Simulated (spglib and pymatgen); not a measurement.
## KSnSb: a form to analyse

A powder of KSnSb is hexagonal.

Simulated powder pattern, Fe Kα, λ = 1.93735 Å (kinematic, ideal powder, no thermal factors, no anomalous dispersion; the 18 strongest lines at most, above 1 %, up to 2θ = 90°):

| 2θ (°) | I/Imax (%) |
|---|---|
| 17.04 | 100 |
| 30.61 | 70 |
| 34.13 | 98 |
| 39.39 | 73 |
| 45.89 | 75 |
| 52.05 | 68 |
| 55.18 | 32 |
| 61.54 | 29 |
| 61.60 | 10 |
| 63.72 | 17 |
| 67.18 | 15 |
| 70.49 | 11 |
| 71.88 | 21 |
| 77.30 | 12 |
| 84.75 | 12 |
| 84.80 | 8.9 |
| 86.69 | 15 |
| 89.84 | 15 |

Problem. Assign Miller indices and find the cell.

Solution. Centring P, a = b = 4.415 Å, c = 13.077 Å, α = β = 90.00°, γ = 120.00°. Lines: 17.04° (0002), 30.61° (1 0 -1 1), 34.13° (1 0 -1 2), 39.39° (1 0 -1 3), 45.89° (1 0 -1 4), 52.05° (1 1 -2 0), 55.18° (1 1 -2 2), 61.54° (1 0 -1 6), 61.60° (2 0 -2 1), 63.72° (2 0 -2 2), 67.18° (2 0 -2 3), 70.49° (1 0 -1 7), 71.88° (2 0 -2 4), 77.30° (1 1 -2 6), 84.75° (2 0 -2 6), 84.80° (2 1 -3 1), 86.69° (2 1 -3 2), 89.84° (2 1 -3 3). The structure behind the pattern has space group P6₃mc (No. 186); the lines alone need not fix it.

Structure: Materials Project mp-3486, relaxed with DFT. Analysis: spglib and pymatgen, 0.01 Å.
